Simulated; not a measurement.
# Stack of 2H-WS2 under Ta2CCl2 MXene, unshifted in a perpendicular field, part 2 of 5

What dipole does a perpendicular field induce in the stack of 2H-WS2 under Ta2CCl2 MXene, unshifted? A positive field points along +c.

Plane-wave DFT, PBE-D3(BJ), built-in PAW (the session's first sound run).

So far. Step 2 (Relaxing the slab): The lattice constant a goes from 3.203 to 3.234 Å.

## (3) Single point, field 0, start network

A sawtooth potential applies the field, turning back in the middle of the vacuum. With the dipole correction the typed value is the field outside the slab. The induced dipole is small, so the SCF threshold is tight.

The cell differs from the one that the last finished run ended in (c 56.155 → 30.384 Å).

input.yaml

```yaml
crystal:
  lattice:
    - [3.233708859, 0.0, 0.0]
    - [-1.6168544295, 2.8004740204, 0.0]
    - [0.0, 0.0, 30.3839760579]
  atoms:
    - { symbol: S, position: [0.3333333333, 0.6666666667, 0.2962087642] }
    - { symbol: W, position: [0.0, 0.0, 0.3471948574] }
    - { symbol: S, position: [0.3333333333, 0.6666666667, 0.3980967971] }
    - { symbol: Cl, position: [0.3333333333, 0.6666666667, 0.5115932127] }
    - { symbol: Ta, position: [0.6666666667, 0.3333333333, 0.5715102248] }
    - { symbol: C, position: [0.0, 0.0, 0.6075533383] }
    - { symbol: Ta, position: [0.3333333333, 0.6666666667, 0.6434635715] }
    - { symbol: Cl, position: [0.6666666667, 0.3333333333, 0.7037912358] }
kpoints:
  mp_grid: { grid: [18, 18, 1] }
  band_path:
    path: [[0, 0, 0], [0.5, 0, 0], [0.33333333, 0.33333333, 0], [0, 0, 0]]
    npoints: 16
hamiltonian:
  xc: pbe
  dispersion: d3bj
scf:
  occupations: { method: fermi_dirac, width: 0.02585 }
  convergence: { dr2_threshold: 1.0e-10 }
efield:
  axis: 3
  dipole_correction: true
  ramp_position: 0.97
  ramp_width: 0.06
  amplitude: 0
output:
  dos: { projected: true, e_range: [-6, 5] }
  bader: true
  write_potential: true
  write_density: true
  volumetric_format: npy
  elf: true
```

Command:

```sh
dft run input.yaml --threads 4 --pin off --max-ram 6144MiB --backend cpu --events-out ev --progress --plain --runs-dir out
```

Numbers of over 12 decimals in the logs are rounded to 6 here.

The program printed:

```text
[...]
Crystal: 8 atoms, lattice volume = 275.155 Å³
Basis set: ecut = 420 eV, 5477 PW (Γ)
Bands: 43, of which v1, the nominal top of the filled ones, is band 35 counted from 1 (34 counted from 0)
Symmetry: 6 space group operations
[...]
k-points: 37 of 324 (time reversal used)
[...]
SCF iter   1: F=—  HF=-34473.126888 eV  |F-HF|=—  |Δ(HF+E_count)|=         —  Δρ=6.06e-3  dr2=1.35e0  ethr=1.77e-3  p=0.047 e·Å  D=3.06e-2 V/Å  ΔV_dip=-0.93 eV  dr2_dipole=1.37e-1  V_vac-E_F(+/−)=5.14/6.07 eV  ⟨swp⟩=9.2  Hψ=8570  notcnv=0  defer=2
efield: sawtooth ramp at fractional position 0.9700 (set: `efield.ramp_position`, or a place that a band, a saddle search or an elastic batch's reference lends), width 0.0600; the density the first Hamiltonian is built on has a dipole p = 0.047 e·Å; the dipole correction subtracts the counter field D = 3.06e-2 V/Å, which shifts the + side's vacuum level by -0.93 eV against the − side's; the planar-averaged density in the ramp window peaks in size at 1.9e-5 e/Å³
[...]
SCF iter   2: F=—  HF=-34473.048914 eV  |F-HF|=—  |Δ(HF+E_count)|=   7.80e-2  Δρ=3.90e-3  dr2=2.36e-1  ethr=1.77e-3  p=0.111 e·Å  D=7.29e-2 V/Å  ΔV_dip=-2.22 eV  dr2_dipole=1.07e-1  V_vac-E_F(+/−)=3.28/5.49 eV  ⟨swp⟩=3.0  Hψ=2636  notcnv=0  defer=77
[...]
SCF iter  16: F=-34472.981622 eV  HF=-34472.981622 eV  |F-HF|=7.28e-12  |Δ(HF+E_count)|=  3.35e-10  Δρ=1.82e-7  dr2=5.80e-11  ethr=1.00e-12  p=0.027 e·Å  D=1.75e-2 V/Å  ΔV_dip=-0.53 eV  dr2_dipole=2.84e-12  V_vac-E_F(+/−)=3.59/4.12 eV  ⟨swp⟩=11.0  Hψ=6017  notcnv=0
SCF 1 converged in 16 iterations: F = -34472.981622 eV  dr2 = 5.80e-11
[...]
NSCF: frozen V_eff on 49 k-points
efield: sawtooth ramp at fractional position 0.9700 (kept from the solve that this one continues, or follows in the run), width 0.0600; the density the first Hamiltonian is built on has a dipole p = 0.027 e·Å; the dipole correction subtracts the counter field D = 1.75e-2 V/Å, which shifts the + side's vacuum level by -0.53 eV against the − side's; the planar-averaged density in the ramp window peaks in size at 3.8e-6 e/Å³
WARN: The output density's exchange-correlation potential varies sharply where the density is thin. Do not read a vacuum level from v_tot or v_xc, or from such a field of the output density. On a cell that repeats whose density bears no net charge and no dipole along the vacuum's axis use v_es (v_loc + v_h of the components); under efield.dipole_correction with no amplitude use v_es + v_field, which holds any externa [...]
SCF converged after 16 iterations
Free energy (F): -34472.981622 eV
[...]
Internal energy: -34472.979471 eV  (E = F + TS)
E sigma→0 (E₀):  -34472.980547 eV
Entropy (-TS):   -0.002150 eV (-0.269 meV/atom)
Fermi energy:    4.561840 eV
Dipole field:    D = 0.017537 V/Å  (p = 0.026667 e·Å, saw-weighted, corrected)
Work function:   Φ+ = 3.5908 eV   Φ− = 4.1237 eV
Levels:          The Fermi level and band energies are counted from a zero that moves with the ramp; work functions are not
[...]
--- Band table (eV; the first three rows and the last of 37) ---
  k-point 0: bands = [... 31 lower, 1.1422, 2.8284, 2.8284, 3.0722, 3.8115, 5.6293, 5.6293, 5.6710, ... 4 higher]
  k-point 1: bands = [... 31 lower, 1.4018, 2.7572, 2.9176, 3.0369, 3.8342, 5.4593, 5.6190, 5.6388, ... 4 higher]
  k-point 2: bands = [... 31 lower, 1.5717, 2.5118, 2.9132, 3.1569, 3.9036, 5.2256, 5.5409, 5.5635, ... 4 higher]
  k-point 36: bands = [... 31 lower, 0.6734, 2.8722, 3.4875, 3.9352, 3.9539, 4.4886, 6.0799, 6.3334, ... 4 higher]
--- Bader charges: 8 sites ---
  site symbol  charge [e]  shift [e]
     0      S     -0.6977     0.0022
     1      W      1.3951     0.0044
     2      S     -0.7082     0.0022
     3     Cl     -0.6467     0.0016
     4     Ta      1.6463     0.0026
     5      C     -1.9800     0.0019
     6     Ta      1.6427     0.0025
     7     Cl     -0.6515     0.0016
  estimated error of the sums over rays = 7.2e-4 e
```

Wall time 50 s (4 threads of Arm Neoverse V1, shared host); peak memory 0.92 GiB; 3.3 min of CPU time.

In the SCF lines HF is the Harris–Foulkes energy and dr2 the Hartree energy of the density residual, in eV; the loop may stop once dr2 is under the threshold and the program's other checks hold. Hψ counts applications of the Hamiltonian.

Numbers from this step:

```
energy at zero smearing        : -34472.9805 eV
work function, upper face      : 3.591 eV
work function, lower face      : 4.124 eV
dipole along the normal        : 0.02667 e·Å
step between the vacuum levels : -0.5329 eV
```

Running mean over a fixed 2.7 Å (it still follows the layers) of the planar mean; the ramp of the sawtooth is left out. Electron's electrostatic potential energy less the Fermi level against z:

```
z (Å)  electron's electrostatic potential energy less the Fermi level (eV)
    4                                                                 4.12
    5                                                                 4.12
    6                                                                 4.09
    7                                                                 3.38
    8                                                               -0.975
    9                                                                -6.61
   10                                                                -12.1
   11                                                                -12.2
   12                                                                -7.45
   13                                                                -1.71
   14                                                                0.596
   15                                                                -3.03
   16                                                                -8.47
   17                                                                -11.7
   18                                                                -14.0
   19                                                                -13.7
   20                                                                -11.6
   21                                                                -7.85
   22                                                                -2.78
   23                                                                 1.74
   24                                                                 3.52
   25                                                                 3.59
   26                                                                 3.59
   27                                                                 3.59
```

The density of states has structure finer than the step of the table below, so its rows give means over 0.2 eV, whole bins alone (the curve runs from -6 to 1.03 eV). Peaks (eV: height): -5.75: 11.5, -5.37: 9.53, -5.15: 14.6, -5.09: 16.2, -4.95: 11.0, -4.79: 13.2, 0.95: 13.2.

The density of states by energy, zero at the Fermi level; means over each step:

energy (eV), density of states (states/eV a cell) and a bar:
```
     -5.8       10.3 ###########################
     -5.6        8.1 #####################
     -5.4        8.3 #####################
     -5.2        9.6 #########################
     -5.0       11.3 ##############################
     -4.8        7.6 ###################
     -4.6        4.5 ##########
     -4.4        4.1 #########
     -4.2        2.5 #####
     -4.0        3.6 ########
     -3.8        3.8 ########
     -3.6        4.5 ##########
     -3.4        3.3 #######
     -3.2        3.2 ######
     -3.0        3.4 #######
     -2.8        1.7 ##
     -2.6        4.1 #########
     -2.4        3.8 ########
     -2.2        2.7 #####
     -2.0        1.7 ##
     -1.8        1.3 #
     -1.6        1.2 #
     -1.4        2.1 ###
     -1.2        1.2 #
     -1.0        1.0 
     -0.8        1.3 #
     -0.6        1.5 ##
     -0.4        1.3 #
     -0.2        1.1 #
      0.0        1.2 #
      0.2        1.5 ##
      0.4        2.1 ###
      0.6        5.6 #############
      0.8        6.5 ################
```

Projected DOS per atom over height of the atomic layer and energy from the Fermi level. Layers: S W S Cl Ta C Ta Cl from below.

Ten even steps from '_' (0.00 states/eV) to '@' (3.18 states/eV), each cell a mean:
```
::@@::__--__--__
..==..__::__::__
__..____..__..__
________..__..__
________..__..__
________..__..__
________..__..__
________::__::__
__..____________
__::____________
..==____..__..__
__==____..__..__
::__::__..__..__
--__--__________
==..==__________
::::::__________
..::....______..
..::..::__..__::
--------::++::--
--::--++::++::++
......++::++::++
------==::--::==
```
Columns: height of the atomic layer (Å) from 9 to 21.4 (not evenly spaced); rows upwards: energy from the Fermi level (eV) from -5.96 to 0.97.

Electronic bands along the path, in eV, zero at the Fermi level:

| point | band 32 | band 33 | band 34 | band 35 | band 36 | band 37 | band 38 | band 39 |
| --- | --- | --- | --- | --- | --- | --- | --- | --- |
| Γ | -3.42 | -1.73 | -1.73 | -1.49 | -0.75 | 1.07 | 1.07 | 1.11 |
| halfway | -3.20 | -3.10 | -2.41 | -0.39 | -0.36 | 0.56 | 0.82 | 0.86 |
| M | -3.62 | -3.09 | -2.53 | 0.97 | 1.43 | 1.51 | 1.63 | 1.73 |
| halfway | -3.67 | -2.78 | -2.12 | 0.19 | 0.65 | 0.88 | 1.65 | 1.73 |
| K | -3.89 | -1.69 | -1.07 | -0.63 | -0.61 | -0.07 | 1.52 | 1.77 |
| halfway | -2.97 | -2.51 | -2.46 | -1.52 | 0.37 | 0.61 | 1.06 | 1.19 |
| Γ | -3.42 | -1.73 | -1.73 | -1.49 | -0.75 | 1.07 | 1.07 | 1.11 |

Electrostatic potential energy in the ca plane at fractional y = 0.667, with atoms of S and Cl and Ta within 0.2 Å of it. With pseudopotentials it is smooth inside the atoms' cores, unlike the true potential.

Values in eV, 5 rows by 16 columns, each cell a mean:
```
  6  -3 -12   3   7   8   7   5  -6  -9   1   2   1   1   8   8
  0  -2  -6  -1   4   8   5   1  -3  -4  -2  -7   2   4   8   8
-28 -11   1 -26 -12   7 -11 -32   1   3 -20 -38  -3   7   8   8
-30 -15   1 -29 -17   7 -17 -40   1   4 -25 -43  -4   7   8   8
-10  -3  -2  -9  -1   8   1  -9  -1  -1  -7 -19   1   5   8   8
```
Columns run along c (16.0 Å, from fractional 0.28 to 0.80 of the cell; values clipped at the 3rd and 97th percentile), rows up along a (3.2 Å). Atoms in or near the plane, at fractional coordinates: S at (0.30, 0.33), S at (0.40, 0.33), Cl at (0.51, 0.33), Ta at (0.64, 0.33).

Valence density in the ca plane at fractional y = 0.667, with atoms of S and Cl and Ta within 0.2 Å of it. It is the smooth field of the valence electrons, not physical close to the nuclei.

Ten steps, logarithmic in the rise over the least value, from '0' (0.0 e/Å³) to '9' (4.2 e/Å³), each cell a mean:
```
23445665443321000123333566555544345554310000
23344665443221000122333566555544345554310000
45555555555432101245544455555555444544210000
66665445666653212467765434445799753332100000
76676445665764213677776433346999963221000000
75676445665764223676676433347999963221000000
66765445676654212577775434446899853332100000
45555555555542101345554445555566544443210000
```
Columns run along c (16.0 Å, from fractional 0.28 to 0.80 of the cell), rows up along a (3.2 Å). Atoms in or near the plane, at fractional coordinates: S at (0.30, 0.33), S at (0.40, 0.33), Cl at (0.51, 0.33), Ta at (0.64, 0.33).

ELF in the ca plane at fractional y = 0.667, with atoms of S and Cl and Ta within 0.2 Å of it. It is the smooth field of the valence electrons, not physical close to the nuclei.

Values, 5 rows by 16 columns, each cell a mean:
```
0.23 0.20 0.27 0.25 0.14 0.01 0.10 0.19 0.21 0.30 0.56 0.24 0.60 0.77 0.31 0.01
0.60 0.39 0.24 0.57 0.51 0.07 0.45 0.58 0.20 0.29 0.41 0.24 0.46 0.63 0.20 0.01
0.65 0.62 0.36 0.61 0.85 0.24 0.81 0.75 0.39 0.28 0.41 0.59 0.21 0.15 0.03 0.00
0.49 0.58 0.37 0.42 0.83 0.28 0.82 0.62 0.44 0.27 0.45 0.49 0.21 0.06 0.01 0.00
0.77 0.54 0.29 0.73 0.74 0.14 0.68 0.78 0.25 0.28 0.36 0.40 0.33 0.45 0.11 0.00
```
Columns run along c (16.0 Å, from fractional 0.28 to 0.80 of the cell), rows up along a (3.2 Å). Atoms in or near the plane, at fractional coordinates: S at (0.30, 0.33), S at (0.40, 0.33), Cl at (0.51, 0.33), Ta at (0.64, 0.33).

The work function of the upper face is 3.59 eV.

## (4) Atoms held, field 0.05 V/Å

input.yaml: that of step 3 with these lines changed.

```diff
@@ -30,6 +30,4 @@
   ramp_width: 0.06
-  amplitude: 0
+  amplitude: 0.05
 output:
-  dos: { projected: true, e_range: [-6, 5] }
-  bader: true
   write_potential: true
@@ -37,2 +35 @@
   volumetric_format: npy
-  elf: true
```

The program printed:

```text
[...]
Crystal: 8 atoms, lattice volume = 275.155 Å³
Basis set: ecut = 420 eV, 5477 PW (Γ)
Bands: 43, of which v1, the nominal top of the filled ones, is band 35 counted from 1 (34 counted from 0)
Symmetry: 6 space group operations
[...]
k-points: 37 of 324 (time reversal used)
[...]
k-point 0: bands = [... 31 lower, 1.1266, 2.8365, 2.8365, 3.0552, 3.8200, 5.6329, 5.6329, 5.6603, ... 4 higher]
  k-point 1: bands = [... 31 lower, 1.3845, 2.7655, 2.9258, 3.0201, 3.8427, 5.4676, 5.6035, 5.6470, ... 4 higher]
  k-point 2: bands = [... 31 lower, 1.5539, 2.5201, 2.8966, 3.1651, 3.9124, 5.2334, 5.5218, 5.5507, ... 4 higher]
  k-point 36: bands = [... 31 lower, 0.6559, 2.8568, 3.4967, 3.9447, 3.9616, 4.4739, 6.0897, 6.3163, ... 4 higher]
[key lines of the parts left out:]
SCF converged after 19 iterations
Free energy (F): -34472.983810 eV
Fermi energy:    4.568734 eV
Dipole field:    D = 0.040050 V/Å  (p = 0.060900 e·Å, saw-weighted, corrected)
```

It took 30 s on 4 threads; peak memory 0.89 GiB; 2 min of CPU time.

The dipole is 0.0609 e·Å, 0.0342 e·Å from its value without field.

## (5) Single point, field -0.05 V/Å

input.yaml: that of step 4 with these lines changed.

```diff
@@ -30,3 +30,3 @@
   ramp_width: 0.06
-  amplitude: 0.05
+  amplitude: -0.05
 output:
```

The program printed:

```text
[...]
Crystal: 8 atoms, lattice volume = 275.155 Å³
Basis set: ecut = 420 eV, 5477 PW (Γ)
Bands: 43, of which v1, the nominal top of the filled ones, is band 35 counted from 1 (34 counted from 0)
Symmetry: 6 space group operations
[...]
k-points: 37 of 324 (time reversal used)
[...]
k-point 0: bands = [... 31 lower, 1.1591, 2.8188, 2.8188, 3.0902, 3.8017, 5.6212, 5.6212, 5.6862, ... 4 higher]
  k-point 1: bands = [... 31 lower, 1.4203, 2.7476, 2.9080, 3.0549, 3.8243, 5.4494, 5.6291, 5.6358, ... 4 higher]
  k-point 2: bands = [... 31 lower, 1.5905, 2.5020, 2.9309, 3.1472, 3.8935, 5.2164, 5.5610, 5.5777, ... 4 higher]
  k-point 36: bands = [... 31 lower, 0.6920, 2.8888, 3.4770, 3.9243, 3.9449, 4.5046, 6.0687, 6.3515, ... 4 higher]
[key lines of the parts left out:]
SCF converged after 16 iterations
Free energy (F): -34472.981141 eV
Fermi energy:    4.553407 eV
Dipole field:    D = -0.004901 V/Å  (p = -0.007452 e·Å, saw-weighted, corrected)
```

It took 29 s on 4 threads; peak memory 0.89 GiB; 1.9 min of CPU time.

The dipole is -0.00745 e·Å, -0.0341 e·Å from its value without field.

## (6) Single point, field 0.1 V/Å

input.yaml: that of step 5 with these lines changed.

```diff
@@ -28,5 +28,5 @@
   dipole_correction: true
-  ramp_position: 0.97
-  ramp_width: 0.06
-  amplitude: -0.05
+  ramp_position: 0.9579
+  ramp_width: 0.0833
+  amplitude: 0.1
 output:
```

The program printed:

```text
[...]
Crystal: 8 atoms, lattice volume = 275.155 Å³
Basis set: ecut = 420 eV, 5477 PW (Γ)
Bands: 43, of which v1, the nominal top of the filled ones, is band 35 counted from 1 (34 counted from 0)
Symmetry: 6 space group operations
[...]
k-points: 37 of 324 (time reversal used)
[...]
k-point 0: bands = [... 31 lower, 1.1145, 2.8422, 2.8422, 3.0416, 3.8262, 5.6294, 5.6294, 5.6577, ... 4 higher]
  k-point 1: bands = [... 31 lower, 1.3704, 2.7713, 2.9316, 3.0066, 3.8490, 5.4737, 5.5913, 5.6529, ... 4 higher]
  k-point 2: bands = [... 31 lower, 1.5394, 2.5260, 2.8834, 3.1710, 3.9189, 5.2391, 5.5062, 5.5410, ... 4 higher]
  k-point 36: bands = [... 31 lower, 0.6416, 2.8450, 3.5036, 3.9518, 3.9669, 4.4628, 6.0974, 6.3026, ... 4 higher]
[key lines of the parts left out:]
SCF converged after 18 iterations
Free energy (F): -34472.987717 eV
Fermi energy:    4.572969 eV
Dipole field:    D = 0.062764 V/Å  (p = 0.095438 e·Å, saw-weighted, corrected)
```

It took 30 s on 4 threads; peak memory 0.89 GiB; 2 min of CPU time.

The dipole is 0.0954 e·Å, 0.0688 e·Å from its value without field.

## (7) Atoms held, field 0.2 V/Å

input.yaml: that of step 6 with these lines changed.

```diff
@@ -30,3 +30,3 @@
   ramp_width: 0.0833
-  amplitude: 0.1
+  amplitude: 0.2
 output:
```

The program printed:

```text
[...]
Crystal: 8 atoms, lattice volume = 275.155 Å³
Basis set: ecut = 420 eV, 5477 PW (Γ)
Bands: 43, of which v1, the nominal top of the filled ones, is band 35 counted from 1 (34 counted from 0)
Symmetry: 6 space group operations
[...]
k-points: 37 of 324 (time reversal used)
[...]
k-point 0: bands = [... 31 lower, 1.0950, 2.8481, 2.8481, 3.0186, 3.8332, 5.6140, 5.6140, 5.6601, ... 4 higher]
  k-point 1: bands = [... 31 lower, 1.3466, 2.7774, 2.9376, 2.9839, 3.8562, 5.4804, 5.5715, 5.6590, ... 4 higher]
  k-point 2: bands = [... 31 lower, 1.5146, 2.5325, 2.8616, 3.1772, 3.9264, 5.2454, 5.4794, 5.5257, ... 4 higher]
  k-point 36: bands = [... 31 lower, 0.6175, 2.8261, 3.5120, 3.9605, 3.9723, 4.4455, 6.1074, 6.2794, ... 4 higher]
[key lines of the parts left out:]
SCF converged after 22 iterations
Free energy (F): -34473.000737 eV
Fermi energy:    4.575186 eV
Dipole field:    D = 0.108519 V/Å  (p = 0.165015 e·Å, saw-weighted, corrected)
```

It took 32 s on 4 threads; peak memory 0.89 GiB; 2.1 min of CPU time.

The dipole is 0.165 e·Å, 0.138 e·Å from its value without field.

## (8) Single point, field 0.3 V/Å

input.yaml: that of step 7 with these lines changed.

```diff
@@ -28,6 +28,8 @@
   dipole_correction: true
-  ramp_position: 0.9579
-  ramp_width: 0.0833
-  amplitude: 0.2
+  ramp_position: 0.9555
+  ramp_width: 0.088
+  amplitude: 0.3
 output:
+  dos: { projected: true, e_range: [-6, 5] }
+  bader: true
   write_potential: true
@@ -35 +37,2 @@
   volumetric_format: npy
+  elf: true
```

The program printed:

```text
[...]
Crystal: 8 atoms, lattice volume = 275.155 Å³
Basis set: ecut = 420 eV, 5477 PW (Γ)
Bands: 43, of which v1, the nominal top of the filled ones, is band 35 counted from 1 (34 counted from 0)
Symmetry: 6 space group operations
[...]
k-points: 37 of 324 (time reversal used)
[...]
--- Bader charges: 8 sites ---
  site symbol  charge [e]  shift [e]
     0      S     -0.7111     0.0022
     1      W      1.3933     0.0044
     2      S     -0.7060     0.0022
     3     Cl     -0.6480     0.0016
     4     Ta      1.6448     0.0026
     5      C     -1.9805     0.0019
     6     Ta      1.6488     0.0025
     7     Cl     -0.6413     0.0016
  estimated error of the sums over rays = 7.0e-4 e
[key lines of the parts left out:]
SCF converged after 24 iterations
Free energy (F): -34473.020730 eV
Fermi energy:    4.573333 eV
Dipole field:    D = 0.154464 V/Å  (p = 0.234878 e·Å, saw-weighted, corrected)
```

Elapsed: 54 s, on 4 threads; peak memory 0.91 GiB.

The dipole is 0.235 e·Å, 0.208 e·Å from its value without field.

(Part 2 of 5 ends here.)

[Logs are printed without paths, hosts, clocks, repeated set-up lines and the standing remarks that a program may print on its own settings, such as how far it seeks lower states.]

[Hosts, paths, dates, database ids (printed as entryN), source tags and the programs' standing remarks are cut or masked in the printed files.]

[Maps of the electrostatic potential energy from the program leave out the sawtooth potential of an applied field or a dipole correction, so their vacuum need not be flat; planar profiles and work functions include it.]

[The density of states shown here was stored with 400 of the rows of the run's finer table, so its peaks can read low, often by over a quarter, or be missed, and its means over a window can be off by a tenth or more.]
